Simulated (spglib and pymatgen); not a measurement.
An unreduced description of a crystal follows.

```
Pr2P2AuO
1.0
    7.67195    -2.13593     0.00000
    1.11704    -2.13593     7.60601
   -1.11704    -2.13593    -7.60601
Au O P Pr
2 2 4 4
Direct
  0.12317   0.26591   0.90053
  0.37397   0.83833   0.07731
  0.61849   0.90386   0.76726
  0.87865   0.20038   0.21058
  0.22070   0.43235   0.63656
  0.79512   0.45713   0.03736
  0.70202   0.64711   0.94048
  0.27644   0.67189   0.34128
  0.97862   0.99416   0.31683
  0.56045   0.37265   0.35651
  0.51852   0.11008   0.66101
  0.93669   0.73159   0.62133
```

What is the symmetry of this crystal? Give space group, standard cell and sites.

Monoclinic, point group 2/m, Pearson symbol mS24; the primitive cell holds 12 atoms. Sites, in one of the equivalent choices of origin:

Space group C2/m (No. 12); a = 15.344 Å, b = 4.272 Å, c = 10.041 Å, α = γ = 90.00°, β = 130.75°

```
atom  site  symmetry       x       y       z
----  ----  --------  ------  ------  ------
Pr      4i         m  0.3676  0.5000  0.0471
Pr      4i         m  0.1721  0.0000  0.6141
P       4i         m  0.4516  0.0000  0.3566
P       4i         m  0.1476  0.0000  0.2674
Au      4i         m  0.0884  0.5000  0.3022
O       4i         m  0.2217  0.5000  0.0734
```

Structure: Materials Project mp-1101993, relaxed with DFT. By spglib and pymatgen, symprec 0.01 Å.
